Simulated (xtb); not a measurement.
xtb input (GFN1-xTB):

```bash
xtb mol.xyz --gfn 1 --opt tight --chrg 0 --uhf 0
```
mol.xyz:
```
4

C     -0.43925231     0.08121177     0.15999257
C      0.75576446    -0.13973056    -0.27527846
H     -0.61641144     0.83013740     0.92817377
H     -1.28266149    -0.47902467    -0.23645844
```

Output:

```
           -------------------------------------------------
          |                Calculation Setup                |
           -------------------------------------------------

           -------------------------------------------------
          |                 G F N 1 - x T B                 |
           -------------------------------------------------

        Reference                      10.1021/acs.jctc.7b00118
      * Hamiltonian:
        H0-scaling (s, p, d)           1.850000    2.250000    2.000000
        zeta-weighting                 0.000000
      * Dispersion:
        s8                             2.400000
        a1                             0.630000
        a2                             5.000000
        s9                             0.000000
      * Repulsion:
        kExp                           1.500000
        rExp                           1.000000
      * Coulomb:
        alpha                          2.000000
        third order                    atomic
        anisotropic                    false
      * Halogen bond correction:
        rad-scale                      1.300000
        damping                        0.440000

          ...................................................
          :                      SETUP                      :
          :.................................................:
          :  # basis functions                  12          :
          :  # atomic orbitals                  12          :
          :  # shells                            8          :
          :  # electrons                        10          :
          :  # halogen bonds                     0          :
          :  max. iterations                   250          :
          :  Hamiltonian                  GFN1-xTB          :
          :  restarted?                      false          :
          :  GBSA solvation                  false          :
          :  PC potential                    false          :
          :  electronic temp.          300.0000000     K    :
          :  accuracy                    1.0000000          :
          :  -> integral cutoff          0.2500000E+02      :
          :  -> integral neglect         0.1000000E-07      :
          :  -> SCF convergence          0.1000000E-05 Eh   :
          :  -> wf. convergence          0.2000000E-04 e    :
          :  Broyden damping             0.4000000          :
          :  net charge                          0          :
          :  unpaired electrons                  0          :
          ...................................................

 iter      E             dE          RMSdq      gap      omega  full diag
   1     -5.2111943 -0.521119E+01  0.780E+00    2.27       0.0  T
   2     -5.2150499 -0.385555E-02  0.455E+00    2.32       1.0  T
   3     -5.2147303  0.319534E-03  0.869E-01    2.33       1.0  T
   4     -5.2154114 -0.681093E-03  0.137E-01    2.34       1.0  T
   5     -5.2154290 -0.175871E-04  0.962E-03    2.33       5.2  T
   6     -5.2154292 -0.206400E-06  0.249E-04    2.33     200.4  T
   7     -5.2154292 -0.301954E-10  0.842E-05    2.33     593.8  T
[...]
             Fermi-level           -0.3702309 Eh          -10.0745 eV

 SCC (total)                   0 d,  0 h,  0 min,  0.001 sec
 SCC setup                      ...        0 min,  0.000 sec (  4.431%)
 Dispersion                     ...        0 min,  0.000 sec (  1.163%)
 classical contributions        ...        0 min,  0.000 sec (  0.374%)
 integral evaluation            ...        0 min,  0.000 sec ( 29.244%)
 iterations                     ...        0 min,  0.000 sec ( 15.019%)
 molecular gradient             ...        0 min,  0.001 sec ( 44.312%)
 printout                       ...        0 min,  0.000 sec (  4.637%)

         :::::::::::::::::::::::::::::::::::::::::::::::::::::
         ::                     SUMMARY                     ::
         :::::::::::::::::::::::::::::::::::::::::::::::::::::
         :: total energy              -5.121965036345 Eh    ::
         :: gradient norm              0.000036417512 Eh/a0 ::
         :: HOMO-LUMO gap              2.339424762551 eV    ::
         ::.................................................::
         :: SCC energy                -5.222501900851 Eh    ::
         :: -> electrostatic           0.001568395453 Eh    ::
         :: repulsion energy           0.101094424420 Eh    ::
         :: dispersion energy         -0.000557559915 Eh    ::
         :: halogen bond corr.         0.000000000000 Eh    ::
         :: add. restraining           0.000000000000 Eh    ::
         :: total charge               0.000000000000 e     ::
         :::::::::::::::::::::::::::::::::::::::::::::::::::::

           -------------------------------------------------
          |                Property Printout                |
           -------------------------------------------------

    * Orbital Energies and Occupations

         #    Occupation            Energy/Eh            Energy/eV
      -------------------------------------------------------------
         1        2.0000           -0.6348734             -17.2758
         2        2.0000           -0.5615361             -15.2802
         3        2.0000           -0.5414483             -14.7336
         4        2.0000           -0.4485108             -12.2046
         5        2.0000           -0.4132170             -11.2442 (HOMO)
         6                         -0.3272448              -8.9048 (LUMO)
         7                         -0.2212531              -6.0206
         8                         -0.1191110              -3.2412
         9                         -0.0740545              -2.0151
        10                          0.3323322               9.0432
        11                          0.3621721               9.8552
        12                          0.7109536              19.3460
      -------------------------------------------------------------
                  HL-Gap            0.0859723 Eh            2.3394 eV
             Fermi-level           -0.3702309 Eh          -10.0745 eV

  Mulliken/CM5 charges         n(s)   n(p)   n(d)
     1C    -0.09809 -0.19542   1.039  3.059  0.000
     2C    -0.06683 -0.07513   1.616  2.451  0.000
     3H     0.08246  0.13527   0.918  0.000  0.000
     4H     0.08246  0.13527   0.918  0.000  0.000

Wiberg/Mayer (AO) data.
largest (>0.10) Wiberg bond orders for each atom

 ---------------------------------------------------------------------------
     #   Z sym  total        # sym  WBO       # sym  WBO       # sym  WBO
 ---------------------------------------------------------------------------
     1   6 C    3.991 --     2 C    2.206     3 H    0.892     4 H    0.892
     2   6 C    2.406 --     1 C    2.206
     3   1 H    1.004 --     1 C    0.892
     4   1 H    1.004 --     1 C    0.892
 ---------------------------------------------------------------------------

Topologies differ in total number of bonds
Writing topology from bond orders to xtbtopo.mol

 dipole moment from electron density (au)
     X       Y       Z
  -0.9627   0.1780   0.3506  total (Debye):    2.643

           -------------------------------------------------
          |                Geometry Summary                 |
           -------------------------------------------------

      molecular mass/u    :       26.0373533
   center of mass at/Å    :        0.0857885      -0.0158611      -0.0312475
  moments of inertia/u·Å² :        0.1657110E+01   0.1262903E+02   0.1428614E+02
rotational constants/cm⁻¹ :        0.1017291E+02   0.1334831E+01   0.1179999E+01

 * 3 selected distances

     #   Z          #   Z                                           value/Å
     1   6 C        2   6 C                                       1.2782538 (max)
Note: The following floating-point exceptions are signalling: IEEE_DENORMAL
normal termination of xtb
     1   6 C        3   1 H                                       1.0825547
     1   6 C        4   1 H                                       1.0825547 (min)

 * 2 distinct bonds (by element types)

   Z      Z             #   av. dist./Å        max./Å        min./Å
   1 H    6 C           2     1.0825547     1.0825547     1.0825547
   6 C    6 C           1     1.2782538     1.2782538     1.2782538

optimized geometry written to: xtbopt.xyz

           -------------------------------------------------
          | TOTAL ENERGY               -5.121965036345 Eh   |
          | GRADIENT NORM               0.000036417512 Eh/α |
          | HOMO-LUMO GAP               2.339424762551 eV   |
           -------------------------------------------------

------------------------------------------------------------------------
------------------------------------------------------------------------
 total:
 SCF:
 ANC optimizer:
```
